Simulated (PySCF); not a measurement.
Gas-phase reaction: 2 GaBr + O ⇌ Ga2O + Br2

Method: PySCF energies plus ideal-gas RRHO corrections (1 bar). † marks an energy on the PBE0/def2-TZVP geometry and frequencies. Open shells (unrestricted): O (multiplicity 3, electronic degeneracy 9); the rest are closed-shell singlets. Spin-orbit splitting is ignored; it lowers the true energy and changes the entropy of O. B3LYP is the form with VWN-RPA correlation. Br, Ga: all electrons, no relativistic terms. The harmonic model lacks anharmonicity and excited electronic states, which grow with temperature; levels with a mode under 35 cm⁻¹ are left out. Soft modes under 120 cm⁻¹ make the harmonic entropy rough for Ga2O.

ΔH° and ΔS° at 298 K: B3LYP/def2-TZVP† -250 kJ, -133 J/K; HF/def2-TZVP† -2 kJ, -133 J/K; PBE0/def2-SVP† -236 kJ, -133 J/K; r2SCAN/def2-TZVP† -258 kJ, -133 J/K; LDA/def2-TZVP† -392 kJ, -133 J/K.

Problem. With the heat capacities included, give log10 K (1 bar) at 600, 800, 1800, 2000, 2500 K from B3LYP/def2-TZVP†, HF/def2-TZVP†, PBE0/def2-SVP†, r2SCAN/def2-TZVP†, LDA/def2-TZVP†.

Solution. 
| T (K) | B3LYP/def2-TZVP† | HF/def2-TZVP† | PBE0/def2-SVP† | r2SCAN/def2-TZVP† | LDA/def2-TZVP† |
|---|---|---|---|---|---|
| 600 | 14.8 | -6.8 | 13.6 | 15.5 | 27.2 |
| 800 | 9.3 | -6.8 | 8.5 | 9.9 | 18.7 |
| 1800 | 0.3 | -6.8 | 0.0 | 0.6 | 4.5 |
| 2000 | -0.4 | -6.8 | -0.7 | -0.1 | 3.4 |
| 2500 | -1.6 | -6.8 | -1.9 | -1.5 | 1.3 |
